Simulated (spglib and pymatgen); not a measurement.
Space group I4/m (No. 87); a = 5.6445 Å, b = 5.6445 Å, c = 8.0940 Å, α = 90.00°, β = 90.00°, γ = 90.00°

```tsv
atom	site	symmetry	x	y	z
Sr	4d	-4..	0.0000	0.5000	0.2500
Zn	2a	4/m..	0.0000	0.0000	0.0000
Re	2b	4/m..	0.0000	0.0000	0.5000
O	4e	4..	0.0000	0.0000	0.2598
O	8h	m..	0.2977	0.2228	0.0000
```

Problem. List the strongest reflections for Ag Kα radiation (λ = 0.560885 Å).

Solution. Simulated powder pattern, Ag Kα, λ = 0.560885 Å (kinematic, ideal powder, no thermal factors, no anomalous dispersion; the 30 strongest lines at most, above 1 %, up to 2θ = 30°):

| 2θ (°) | I/Imax (%) | hkl |
|---|---|---|
| 6.95 | 28 | (101) |
| 7.95 | 5.0 | (002) |
| 8.06 | 9.0 | (110) |
| 11.33 | 100 | (112) |
| 11.41 | 52 | (200) |
| 13.23 | 5.5 | (103) |
| 13.37 | 11 | (121)+(211) |
| 15.93 | 18 | (004) |
| 16.16 | 33 | (220) |
| 17.50 | 5.1 | (123)+(213) |
| 17.60 | 2.5 | (301) |
| 17.88 | 2.3 | (114) |
| 18.03 | 1.9 | (222) |
| 18.08 | 2.7 | (130)+(310) |
| 19.64 | 25 | (204) |
| 19.78 | 49 | (132)+(312) |
| 20.77 | 2.2 | (105) |
| 21.03 | 4.2 | (231)+(321) |
| 22.77 | 23 | (224) |
| 22.93 | 11 | (400) |
| 23.75 | 2.8 | (125)+(215) |
| 23.91 | 2.7 | (233)+(323) |
| 23.98 | 2.9 | (411)+(141) |
| 24.19 | 2.1 | (134)+(314) |
| 25.35 | 11 | (116) |
| 25.64 | 10 | (332) |
| 25.68 | 12 | (420)+(240) |
| 26.56 | 2.0 | (413)+(143) |
| 28.04 | 11 | (404) |
| 29.05 | 2.1 | (341)+(501) |

Coordinates from mp-548691 of the Materials Project (computed, not measured). Worked out with spglib and pymatgen to 0.01 Å.
